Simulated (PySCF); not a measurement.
A structure optimised at PBE-D3(BJ)/def2-SVP, used in a PySCF frequency run:

```
C
O 1 1.3803
C 2 1.3723 1 117.47
C 3 1.3449 2 127.17 1 -14.85
H 4 1.0984 3 118.78 2 178.78
H 4 1.0991 5 118.27 3 -177.77
H 3 1.1015 4 123.06 5 -1.67
H 1 1.1148 2 111.24 3 -44.51
O 1 1.5049 8 106.54 2 -125.05
C 9 1.3843 1 85.27 8 -115.39
C 10 1.3524 9 100.11 1 -2.81
H 11 1.0929 10 138.30 9 178.63
H 10 1.1008 11 139.44 12 1.83
```

Q: Write its SMILES and formula.

A: C=CO[C@@H]1C=CO1, C₅H₆O₂

Q: What are its rotational constants (standard atomic weights)?

A: 7.2549, 1.9569, 1.6454 GHz
